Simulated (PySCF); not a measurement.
Gas-phase reaction: 2 InCl + F2 = 2 InF + 2 Cl

Computed with PySCF (xtb for GFN2) and rigid-rotor harmonic-oscillator thermochemistry at 1 bar. † marks an energy on the PBE0/def2-TZVP geometry and frequencies; other levels use their own. CCSD(T) freezes the core. Open shells (unrestricted): Cl (multiplicity 2, electronic degeneracy 6); the rest are closed-shell singlets. GFN2 has no spin-polarisation term. Spin-orbit splitting is ignored; it lowers the true energy and changes the entropy of Cl. In: scalar-relativistic def2 core potential, no spin-orbit coupling. CCSD(T) isn't extrapolated to the basis-set limit; its ΔH°(298 K) is -57.1 kJ in def2-SVP and -40.1 kJ in def2-TZVPP. The harmonic model lacks anharmonicity and excited electronic states, which grow with temperature; levels with a mode under 35 cm⁻¹ are left out.

ΔH° and ΔS° at 298 K: CCSD(T)/def2-TZVPP† -40 kJ, 110 J/K; GFN2-xTB -70 kJ, 114 J/K; HF/def2-TZVP† -194 kJ, 110 J/K; M06-2X/def2-TZVP† -32 kJ, 110 J/K; PBE0/def2-QZVP† -23 kJ, 110 J/K.

### Question
With the heat capacities included, give log10 K (1 bar) at 500, 800, 1000, 1600, 1800 K from CCSD(T)/def2-TZVPP†, GFN2-xTB, HF/def2-TZVP†, M06-2X/def2-TZVP†, PBE0/def2-QZVP†.

### Answer
```json
[
 {"T (K)": "500", "CCSD(T)/def2-TZVPP†": "10.0", "GFN2-xTB": "13.3", "HF/def2-TZVP†": "26.1", "M06-2X/def2-TZVP†": "9.1", "PBE0/def2-QZVP†": "8.2"},
 {"T (K)": "800", "CCSD(T)/def2-TZVPP†": "8.5", "GFN2-xTB": "10.7", "HF/def2-TZVP†": "18.6", "M06-2X/def2-TZVP†": "8.0", "PBE0/def2-QZVP†": "7.4"},
 {"T (K)": "1000", "CCSD(T)/def2-TZVPP†": "8.0", "GFN2-xTB": "9.8", "HF/def2-TZVP†": "16.1", "M06-2X/def2-TZVP†": "7.6", "PBE0/def2-QZVP†": "7.2"},
 {"T (K)": "1600", "CCSD(T)/def2-TZVPP†": "7.4", "GFN2-xTB": "8.5", "HF/def2-TZVP†": "12.4", "M06-2X/def2-TZVP†": "7.1", "PBE0/def2-QZVP†": "6.8"},
 {"T (K)": "1800", "CCSD(T)/def2-TZVPP†": "7.3", "GFN2-xTB": "8.3", "HF/def2-TZVP†": "11.7", "M06-2X/def2-TZVP†": "7.0", "PBE0/def2-QZVP†": "6.8"}
]
```
